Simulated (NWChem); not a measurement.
Species: CH5GaO2; SMILES C[O][GaH][OH]

```xyz
9

Ga    -0.3872     0.5490     0.0000
H     -1.6657     1.4243     0.0000
O      1.3020     1.1236     0.0000
H      1.4044     2.0800     0.0000
O     -0.5169    -1.2188     0.0000
C      0.5651    -2.1065     0.0000
H      0.5228    -2.7604     0.8898
H      0.5228    -2.7604    -0.8898
H      1.5475    -1.6006     0.0000
```
Atoms are numbered in this order, from 1.

All runs: NWChem. Coordinates come from a PBE0/def2-SVP optimisation. Ions are spin-unrestricted doublets at the neutral geometry; other ion states weren't tried.

For level CAM-B3LYP/def2-SVP:

```yaml
vertical ionisation energy, ΔSCF (eV): 10.04
"−ε(HOMO) (eV)": 9.00
```

**Question.** How do the values read with level PBE/def2-SVP instead?

**Answer.** 
| Quantity | Value |
|---|---|
| vertical ionisation energy, ΔSCF (eV) | 9.49 |
| −ε(HOMO) (eV) | 6.05 |
